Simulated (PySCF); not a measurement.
Gas-phase reaction: B + 2 Cl = BCl₂

Energies from PySCF (xtb for GFN2), thermal terms from the rigid-rotor harmonic-oscillator model, ideal gas at 1 bar. The comparison is the NASA 1993 polynomial table, which mixes measured and estimated data. After a fit of one offset per element over all species, the range-separated, M06-2X, PBE0/def2-QZVP and CCSD(T)/def2-TZVPP enthalpies, where run, lie to one side of the table for BCl₂ (+48 kJ/mol): a fault of the table's entry, another state or a shared error of the levels is possible; this was not checked at source. † marks an energy on the PBE0/def2-TZVP geometry and frequencies; other levels use their own. MP2 freezes the core. 6-31G* has spherical d functions here. Open shells (unrestricted): B (multiplicity 2), Cl (multiplicity 2), BCl₂ (multiplicity 2). GFN2 has no spin-polarisation term. Spin-orbit splitting is ignored; it lowers the true energy and changes the entropy of B, Cl. B3LYP is the form with VWN-RPA correlation. MP2 isn't extrapolated to the basis-set limit. The table's entry may be an old estimate for BCl₂ (not checked at source).

```tsv
level	ΔH°(298 K), kJ
table	-882.1
B3LYP/6-31G*	…
B3LYP/def2-TZVP†	-836.0
GFN2-xTB	-1025.3
MP2/def2-TZVPP†	-876.4
PBE/def2-SVP	…
PBE/def2-TZVP†	-904.8
PBE0/def2-SVP†	…
r2SCAN/def2-TZVP†	-898.2
ωB97M-V/def2-TZVP†	-860.0
ωB97X-V/def2-TZVP†	…
```

Problem. Some entries are withheld; supply them.

Solution. 
- B3LYP/6-31G*, ΔH°(298 K), kJ: -831.9
- PBE/def2-SVP, ΔH°(298 K), kJ: -922.5
- PBE0/def2-SVP†, ΔH°(298 K), kJ: -895.5
- ωB97X-V/def2-TZVP†, ΔH°(298 K), kJ: -854.0
